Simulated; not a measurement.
# Is TiZnSn in the AlB2 type a stable metal?, part 2 of 3

Question: is the lattice of TiZnSn in the AlB2 type stable, and if so, what are its coupling constant and resistivity?

DFT LDA, scalar-relativistic, plane waves, PAW; PAW set soft_1.

So far. Step 2 (Relaxation): The largest force is now zero by symmetry and the largest stress component 0.014 GPa. Step 3 (Relaxing cell and atoms): The largest force is now zero by symmetry and the largest stress component 1.0e-4 GPa. The relaxed cell has a = 4.447, c = 2.965 Å (conventional setting).

The structure was built from a prototype and need not be the compound's stable phase.

### 4. Relaxing tightly for phonons

No force is left; the cell is relaxed once more with another smearing and tight thresholds.

File input.yaml:

```yaml
crystal:
  lattice:
    - [4.4468827467, 0.0, 0.0]
    - [-2.2234413733, 3.8511134263, 0.0]
    - [0.0, 0.0, 2.9651409631]
  atoms:
    - { symbol: Ti, position: [0.0, 0.0, 0.0] }
    - { symbol: Sn, position: [0.3333333333, 0.6666666667, 0.5] }
    - { symbol: Zn, position: [0.6666666667, 0.3333333333, 0.5] }
kpoints:
  mp_grid: { grid: [9, 9, 10] }
hamiltonian:
  xc: lda
  pseudopotentials: { kind: paw, paw: { folder: soft_1 }, xc_functional: pbe }
scf:
  occupations: { method: methfessel_paxton, width: 0.2 }
output:
  forces: true
  stress: true
  eigenvalues: true
relax:
  adjacent_minimum: "off"
  f_tol: 0.001
  max_steps: 60
  cell: { stress_tol: 0.01 }
```

Command:

```bash
$ dft run input.yaml --threads 4 --pin off --max-ram 12288MiB --backend cpu --events-out ev --progress --plain --runs-dir out
```

Numbers of over 12 decimals in the logs are rounded to 6 here.

Log:

```text
[the first part of the log is left out]
  E_paw        = -7043.534703  (= ΣΔE_a)
  E_vpaw       = -920.804659  (= ΣTr[D̂ρ^β])
  E_aug_tail   = -0.000073  (compensation charges beyond the density's cutoff)
  E_ewald      = -3892.705550
  E_core_change = 2.307985  (= ΣΔE_core)
  E_smearing   = -0.003011  (= −TS)
  E_closure    = -0.000000  (closes the sum)
  Σ components = -11576.480894   (vs F -11576.480894, Δ=0.00e0)
[...]
--- Stress (GPa, compression-positive) ---
       -0.001916      -0.000000       0.000000
       -0.000000      -0.001916       0.000000
        0.000000       0.000000      -0.005458
  P = ⅓ Tr σ = -0.0031 GPa (-0.031 kbar)
--- Band table (eV; the first three rows and the last of 72) ---
[...]
--- Relaxed structure (4 steps of the walk, 4 accepted, 1 SCFs on fresh bases) ---
[...]
cell:  # Å, volume = 50.7708 Å³
    - [4.444239, -2.8850206085732658e-11, 0.0]
    - [-2.222119, 3.848824, 0.0]
    - [0.0, 0.0, 2.968170]
  atoms:
    - { symbol: Ti, position: [0, 0, 0.0] }
    - { symbol: Sn, position: [0.333333, 0.666667, 0.5] }
    - { symbol: Zn, position: [0.666667, 0.333333, 0.5] }
```

Wall time 14 s (4 threads of Arm Neoverse V1, shared host); peak memory 0.47 GiB.

Relaxation path:

```
step  energy less that of the first step (eV)  largest force component (eV/Å)  pressure (GPa)  volume (Å³)
   1                                   0.0000                          0.0000           -0.02        50.78
   2                                   0.0000                          0.0000           -0.02        50.78
   3                                   0.0000                          0.0000            0.04        50.75
   4                                   0.0000                          0.0000            0.00        50.77
   5                                   0.0000                          0.0000            0.00        50.77
```

The log counts 1 steps on a newly chosen plane-wave basis, not all of them marked here; energy and pressure can jump at such steps.

```
conventional cell, symmetrised  before  after  change
                         a (Å)   4.447  4.444  -0.1 %
                         b (Å)   4.447  4.444  -0.1 %
                         c (Å)   2.965  2.968  +0.1 %
              volume (Å³/atom)   16.93  16.92  -0.0 %
```

Final coordinates:

```xyz
3
Lattice="4.4442 0.0000 0.0000 -2.2221 3.8488 0.0000 0.0000 0.0000 2.9682" Properties=species:S:1:pos:R:3 pbc="T T T"
Ti    0.0000    0.0000    0.0000
Sn    0.0000    2.5659    1.4841
Zn    2.2221    1.2829    1.4841
```

This step gave:

* pressure: -0.003096 GPa
* volume per atom: 16.92 Å³/atom

The largest force is now zero by symmetry and the largest stress component 0.0055 GPa, small enough for phonons.

### 5. Phonons: q 2×2×2, k 4×4×6

Couplings are defined for a stable lattice alone, so phonons come first.

File input.yaml:

```yaml
crystal:
  lattice:
    - [4.4442386913, 0.0, 0.0]
    - [-2.2221193456, 3.8488236072, 0.0]
    - [0.0, 0.0, 2.9681702655]
  atoms:
    - { symbol: Ti, position: [0.0, 0.0, 0.0] }
    - { symbol: Sn, position: [0.3333333333, 0.6666666667, 0.5] }
    - { symbol: Zn, position: [0.6666666667, 0.3333333333, 0.5] }
kpoints:
  mp_grid: { grid: [4, 4, 6] }
hamiltonian:
  xc: lda
  pseudopotentials: { kind: paw, paw: { folder: soft_1 }, xc_functional: pbe }
scf:
  occupations: { method: methfessel_paxton, width: 0.2 }
output:
  eigenvalues: true
phonons:
  method: dfpt
  qmesh: [2, 2, 2]
  temperatures: { t_max: 1000, t_step: 50 }
  qpath:
    path:
      - [[0.0, 0.0, 0.0], [0.5, 0.0, 0.0], [0.33333333, 0.33333333, 0.0], [0.0, 0.0, 0.0], [0.0, 0.0, 0.5], [0.5, 0.0, 0.5], [0.33333333, 0.33333333, 0.5], [0.0, 0.0, 0.5]]
      - [[0.5, 0.0, 0.5], [0.5, 0.0, 0.0]]
      - [[0.33333333, 0.33333333, 0.5], [0.33333333, 0.33333333, 0.0]]
    npoints: 10
```

Log:

```text
Warning: phonons: the dynamical matrix that this run interpolates holds no multipole term above the dipole-dipole one, and a site of this crystal is no centre of inversion, so its interpolated transverse optical and acoustic branches and sound speeds can stay off near Gamma, and the density of states and the thermodynamics with them. What a run solves at a wave vector of phonons.qpoints, Gamma apart, where the deck admits one, is free of this, and under fd what a larger phonons.supercell samples
[...]
Crystal: 3 atoms, lattice volume = 50.771 Å³
Basis set: ecut = 420 eV, 987 PW (Γ), exchange–correlation on 60×60×40 points (8 copies of the dense FFT grid, shifted against one another)
Bands: 23, of which v1, the nominal top of the filled ones, is band 19 counted from 1 (18 counted from 0)
Symmetry: 12 space group operations
k-points: 16 of 96 (time reversal used)
[...]
SCF iter   1: F=—  HF=-11577.730960 eV  |F-HF|=—  |Δ(HF+E_count)|=         —  Δρ=7.84e-2  dr2=6.11e0  ethr=3.10e-3  ⟨swp⟩=5.2  Hψ=1582  notcnv=0
[...]
SCF iter  11: F=-11576.505556 eV  HF=-11576.505556 eV  |F-HF|=7.28e-12  |Δ(HF+E_count)|=  7.28e-12  S|Δr|=    0.00e0  Δρ=9.46e-8  dr2=4.45e-12  ethr=1.00e-12  ⟨swp⟩=4.9  Hψ=1955  notcnv=0
SCF 1 converged in 11 iterations: F = -11576.505556 eV  dr2 = 4.45e-12
[...]
SCF iter   6: F=-11576.505556 eV  HF=-11576.505556 eV  |F-HF|=3.64e-12  |Δ(HF+E_count)|=  3.64e-12  S|Δr|=    0.00e0  Δρ=1.94e-8  dr2=3.33e-13  ethr=1.00e-12  ⟨swp⟩=2.9  Hψ=773  notcnv=0
SCF 2 converged in 6 iterations: F = -11576.505556 eV  dr2 = 3.33e-13
phonons: the bands overlap, so this run is a metal and interpolates without the dipole-dipole term. If the crystal is really an insulator or semiconductor, its LO-TO splitting is missing
NSCF: frozen V_eff on 16 k-points
[...]
DFPT response loops at q = (0, 0, 0) (fractional): preconditioner auto → Kerker (q_TF=auto, 2.600 Å⁻¹) (partly filled bands, converged f_vac=0.000); β = 1.00, the filter's whole step (`scf.mixing.beta` (0.50) is not read by the response loops under this deck's `scf.mixing.preconditioner`; to damp them name `kerker` or `kerker_dos`, under which they read `scf.mixing.beta`, and type it under 1.00, their step now; both keys bind the ground state too); Broyden in place of MSR1
[...]
SCF converged after 11 iterations
Stability not checked: this state was not tested for a lower state beside it, because cold or Methfessel-Paxton smearing, or corrected tetrahedra, fill the levels in a way that the test cannot read (fill_not_monotonic; see scf.lower_state_search)
Free energy (F): -11576.505556 eV
[...]
Internal energy: -11576.500179 eV  (E = F + TS)
E sigma→0 (E₀):  -11576.504212 eV
Entropy (-TS):   -0.005376 eV (-1.792 meV/atom)
Fermi energy:    14.255781 eV
[...]
--- Band table (eV; the first three rows and the last of 16) ---
  k-point 0: bands = [... 15 lower, 11.0948, 11.0948, 12.7928, 13.3947, 15.6792, 15.6792, 15.7280, 15.7280]
  k-point 1: bands = [... 15 lower, 11.5822, 11.5822, 13.0667, 13.6673, 14.3798, 14.3798, 16.5605, 17.2621]
  k-point 2: bands = [... 15 lower, 10.9157, 12.8471, 12.8471, 13.5316, 13.5316, 14.7693, 16.3034, 16.6703]
  k-point 15: bands = [... 15 lower, 9.8983, 9.9065, 11.6385, 12.3118, 15.0127, 15.3246, 15.3786, 16.3389]
--- Phonons (Γ-DFPT): 6 representative perturbations + reference (Σ response iterations 18) ---
  ASR residual: 8.428e-5 → 0.000e0 eV/Å²; symmetrization residual: 7.344e-6 eV/Å²
  ASR residual per site (eV/Å²): 1.25e-5 2.76e-5 8.43e-5
  Γ frequencies (cm⁻¹): 0.00 0.00 0.00 30.19 156.39 180.03 180.03 215.09 215.09
--- Phonons (arbitrary-q DFPT): 4 irreducible q on the 2×2×2 mesh ---
  q = [0.0000, 0.0000, 0.0000] (star 1, of the zone-centre solve; hermiticity 1.54e-6, symmetrization 2.02e-10): -0.00 0.00 0.00 30.19 156.39 180.03 180.03 215.09 215.09
  q = [0.0000, 0.0000, -0.5000] (star 1, 6 solved perturbations in 132 linear systems a pass and spin channel, the states on 28 of 96 k-point pairs; hermiticity 7.24e-7, symmetrization 7.75e-8): -9.95 96.04 96.04 159.51 172.75 200.81 200.81 215.89 215.89
  q = [0.0000, -0.5000, 0.0000] (star 3, 9 solved perturbations on 28 of 96 k-point pairs; hermiticity 8.31e-7, symmetrization 2.01e-10): -27.89 48.09 65.63 91.84 106.35 167.82 174.60 198.80 242.57
[...]
sum rule: each row above includes the acoustic sum rule's correction from the zone centre's row sums; it moved no ω² by more than (0.59 cm⁻¹)²
  mesh force constants: q→R imaginary residual 2.57e-17; ASR residual 8.428e-5 → 0.000e0 eV/Å²; symmetrization residual 7.105e-15 eV/Å²
  interpolated dispersion: 93 rows × 9 modes
  density of states and harmonic sums: on the 16×16×22 q-mesh, interpolated from the force constants of a 2×2×2 supercell (no non-analytic term)
  largest difference from the sums on the solved wave vectors: F 2.51e-1 eV, S 3.29e-4 and C_V 7.82e-5 eV/K
  zero-point energy: 0.076705 eV/cell   skipped modes (ω ≤ 0): 133, of them read as no rigid motion or as one in doubt: 130 (3.429e-1 modes/cell left out, lowest -35.56 cm⁻¹)   left out of the sums: 3.82e-2 of the cell's modes: C_V's classical limit lies that fraction below 3 k_B per atom; for a crystal, a wire or a layer, F and S can be off by more, and a phonons.interpolated_qmesh denser along its periods is the remedy for the sampling
```

Wall time 33 s (4 threads); peak memory 0.49 GiB; 2 min of CPU time.

In the SCF lines HF is the Harris–Foulkes energy and dr2 the Hartree energy of the density residual, in eV; the loop may stop once dr2 is under the threshold and the program's other checks hold. Hψ counts applications of the Hamiltonian.

This step gave:

```yaml
share_of_imaginary_modes_in_the_plain_interpolation_between_solved_wavevectors: 0.0362
highest_frequency_solved_or_plainly_interpolated: 254.9 cm⁻¹
```

Solved on the 2×2×2 mesh alone; all other wavevectors are interpolated. Phonon branches along the path, in cm⁻¹:

```
    point  branch 1  branch 2  branch 3  branch 4  branch 5  branch 6  branch 7  branch 8  branch 9
        Γ         0         0         0        30       156       180       180       215       215
  halfway       -33        39        51        93       140       149       164       219       232
        M       -28        48        66        92       106       168       175       199       243
  halfway        -6        50        66        75       106       176       176       201       237
        K        47        49        52        66        99       178       194       196       231
  halfway       -35        42        55       100       137       142       167       220       232
        Γ         0         0         0        30       156       180       180       215       215
  halfway        19        70        70       113       165       190       190       216       216
        A       -10        96        96       160       173       201       201       216       216
  halfway        25        86       102       133       188       194       211       218       221
        L       -36        77       106       128       179       187       213       226       237
  halfway       -25        69       102       141       182       182       208       215       249
        H        -3        64        96       155       178       186       192       217       255
  halfway        26        81       110       125       191       193       207       213       231
        A       -10        96        96       160       173       201       201       216       216
jump to L       -36        77       106       128       179       187       213       226       237
  halfway        13        62        83       130       137       174       188       220       238
        M       -28        48        66        92       106       168       175       199       243
jump to H        -3        64        96       155       178       186       192       217       255
  halfway        11        56        67       114       164       186       190       200       242
        K        47        49        52        66        99       178       194       196       231
```

The phonon branches as a text plot (rows in cm⁻¹):

```
    249 |                               *****             ***
    237 |   **********                **     *    ********   ****
    225 | **          **           *****      **  ****
    213 |*  **     ***  ***************************   *   **
    200 |     *****           ******     *  ** *** **  ***  *****
    188 |        **        ***     ************   *  **   *******
    176 |*   *********  ***    **     ******   * ************ ***
    164 | *** **    * **   ****  **             ** *   ***   *
    152 |* * *        *****    **        ***   *    *     *
    140 |   *        **       *    *    *     *      *     *  *
    128 |   *        *              * **    *     *****     *
    116 |           *        *       *       *         *     * *
    104 |   ******** *             ** ****  * *   *    ***      *
     92 |     **    * *     * ******      **  **** **   ***   *
     79 |  *    *  *                ****     *    *  **    **  *
     67 |    ********  *   * *          *****      *** ****  *  *
     55 | * *   **** *      *                         *    *****
     43 |  *****  * ****   *                           ***     **
     31 |***     *     ****                   *       *        *
     19 |*              * ****     **       ** *     * *      *
      7 |*                    *   *  *                     ***
     -5 |*         *    **     ***        **    **        *
    -17 | *     *                        *          *   *
    -29 |  *****    ****              ***         **     *
         Γ    M   K      Γ       A     L  H     A|L     M|H     K
```

Lowest modes at the softest wavevector of the mesh. Modes at q = (0.500, 0.500, 0.500), with each element's share of the kinetic energy (negative means imaginary):

```
mode  frequency (cm⁻¹)  Ti %  Sn %  Zn %
   1             -35.5    20     5    75
   2              76.6     0    62    38
   3             106.1    33    44    22
   4             128.1    10    78    12
   5             179.1    31     2    68
   6             187.0   100     0     0
```

Displacements in mode 1 (-35.5 cm⁻¹), the largest set to 1, in the home cell:
```
Ti1 -0.53  0.31  0.00
Sn2  0.00  0.00  0.19
Zn3  0.00  0.00 -1.00
```

Displacements in mode 6 (187.0 cm⁻¹), the largest set to 1, in the home cell:
```
Ti1 0.58 1.00 0.00
Sn2 0.00 0.00 0.00
Zn3 0.00 0.00 0.00
```

Among the solved wavevectors the lowest mode, translations apart, is -35.5 cm⁻¹, imaginary.

(Continued in part 3 of 3.)

[Logs are printed without paths, hosts, clocks, repeated set-up lines and the standing remarks that a program may print on its own settings, such as how far it seeks lower states.]

[Hosts, paths, dates, database ids (printed as entryN), source tags and the programs' standing remarks are cut or masked in the printed files.]
